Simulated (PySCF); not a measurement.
H4O4Zr, SMILES [Zr]([OH])([OH])([OH])[OH], multiplicity 1.

Geometry optimised at PBE0-D3(BJ)/def2-SVP. The spin state was assumed, not searched. The isomer is the one that the SMILES or the coordinates give; other isomers of the formula were not compared. The def2 effective core potentials stand for the cores of Zr; spin–orbit coupling is left out. One conformer was computed; it need not be the lowest.

Two levels are set side by side: TDDFT-PBE/def2-SVPD (PySCF) and TDDFT-ωB97X/def2-SVPD (PySCF). Vertical, same geometry. The lowest singlet is HOMO→LUMO 100 % with PBE and HOMO−2→LUMO 71 % with the other functional; states are paired by order. Differences are taken from unrounded values.

| quantity | TDDFT-ωB97X |
|---|---|
| lowest singlet excitation (eV) | 7.91 |
| lowest triplet excitation (TDA) (eV) | 7.74 |

Task: What does TDDFT-PBE give, and how far is it from TDDFT-ωB97X? (The exact figures need the calculation; the answer reports its results.)

Result: 
| quantity | TDDFT-PBE | TDDFT-PBE minus TDDFT-ωB97X |
|---|---|---|
| lowest singlet excitation (eV) | 6.23 | -1.69 |
| lowest triplet excitation (TDA) (eV) | 6.14 | -1.60 |

Functionals without exact exchange tend to place singlet excitations lower, as here. Differences between two approximate levels are no errors against the true value.

Rough cost on one machine, each run with all the roots and properties that it gave: TDDFT-ωB97X against TDDFT-PBE about 20 times.
